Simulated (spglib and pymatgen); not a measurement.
```cif
data_Br24Rb8Tl4Y4
_chemical_formula_sum 'Rb8 Y4 Tl4 Br24'
_space_group_name_H-M_alt 'Fm-3m'
_space_group_IT_number 225
_space_group_name_Hall '-F 4 2 3'
_cell_length_a 11.98654
_cell_length_b 11.98654
_cell_length_c 11.98654
_cell_angle_alpha 90.000
_cell_angle_beta 90.000
_cell_angle_gamma 90.000
loop_
_atom_site_label
_atom_site_type_symbol
_atom_site_symmetry_multiplicity
_atom_site_Wyckoff_symbol
_atom_site_fract_x
_atom_site_fract_y
_atom_site_fract_z
_atom_site_occupancy
Rb1 Rb 8 c 0.25000 0.25000 0.25000 1
Y1 Y 4 a 0.00000 0.00000 0.00000 1
Tl1 Tl 4 b 0.50000 0.50000 0.50000 1
Br1 Br 24 e 0.00000 0.00000 0.23336 1
```

Q: Which lines does a powder of this crystal give with neutron radiation (λ = 1.5401 Å)?

A: Simulated powder pattern, neutron, λ = 1.5401 Å (kinematic, ideal powder, no thermal factors, coherent scattering alone; the 30 strongest lines at most, above 1 %, up to 2θ = 90°):

| 2θ (°) | d (Å) | I/Imax (%) | hkl |
|---|---|---|---|
| 14.76 | 5.993 | 21 | (200) |
| 20.94 | 4.238 | 25 | (220) |
| 25.72 | 3.460 | 50 | (222) |
| 29.78 | 2.997 | 100 | (400) |
| 33.39 | 2.680 | 15 | (420) |
| 36.69 | 2.447 | 15 | (422) |
| 39.00 | 2.307 | 6.6 | (511)+(333) |
| 42.62 | 2.119 | 100 | (440) |
| 45.34 | 1.998 | 10 | (442)+(600) |
| 47.95 | 1.895 | 14 | (620) |
| 50.45 | 1.807 | 39 | (622) |
| 52.86 | 1.730 | 45 | (444) |
| 54.62 | 1.678 | 6.8 | (551)+(711) |
| 55.20 | 1.662 | 8.2 | (640) |
| 57.47 | 1.602 | 18 | (642) |
| 59.14 | 1.561 | 9.8 | (731)+(553) |
| 61.85 | 1.498 | 25 | (800) |
| 63.45 | 1.464 | 7.5 | (733) |
| 63.98 | 1.454 | 8.6 | (644)+(820) |
| 66.07 | 1.413 | 8.7 | (660)+(822) |
| 68.12 | 1.375 | 22 | (662) |
| 70.14 | 1.340 | 83 | (840) |
| 74.12 | 1.278 | 7.9 | (664) |
| 78.02 | 1.223 | 70 | (844) |
| 79.47 | 1.205 | 5.4 | (771)+(755) |
| 81.86 | 1.175 | 17 | (10 2 0)+(862) |
| 83.29 | 1.159 | 19 | (951)+(773) |
| 83.77 | 1.153 | 20 | (10 2 2)+(666) |
| 87.56 | 1.113 | 12 | (10 4 0)+(864) |
| 89.46 | 1.094 | 16 | (10 4 2) |

The structure is the DFT-relaxed one (GGA, GGA+U or r2SCAN) of Materials Project entry mp-1114112. Worked out with spglib and pymatgen to 0.01 Å.
